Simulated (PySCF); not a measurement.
Gas-phase reaction: 2 SnH3Cl + 2 SnF4 ⇌ 3 SnH2F2 + SnCl2 + F2

Computed with PySCF (xtb for GFN2) and rigid-rotor harmonic-oscillator thermochemistry at 1 bar. † marks an energy on the PBE0/def2-TZVP geometry and frequencies; other levels use their own. All species are closed-shell singlets. Sn: scalar-relativistic def2 core potential, no spin-orbit coupling. SnH3Cl, SnH2F2: computed as isolated molecules; such fragments, hydroxides, amides, oligomers or adducts are transient or little studied in the gas. The harmonic model lacks anharmonicity and excited electronic states, which grow with temperature; levels with a mode under 35 cm⁻¹ are left out. Soft modes under 120 cm⁻¹ make the harmonic entropy rough for SnCl2.

ΔH° and ΔS° at 298 K: GFN2-xTB 135 kJ, 145 J/K; M06-2X/def2-TZVP† 539 kJ, 183 J/K; PBE/def2-TZVP† 460 kJ, 183 J/K.

Q: With the heat capacities included, give log10 K (1 bar) at 500, 800, 1000, 1800, 2000 K from GFN2-xTB, M06-2X/def2-TZVP†, PBE/def2-TZVP†.

A: 
```csv
T (K),GFN2-xTB,M06-2X/def2-TZVP†,PBE/def2-TZVP†
500,-6.5,-46.8,-38.5
800,-1.3,-25.8,-20.7
1000,0.4,-18.9,-14.7
1800,3.3,-6.6,-4.3
2000,3.6,-5.1,-3.1
```
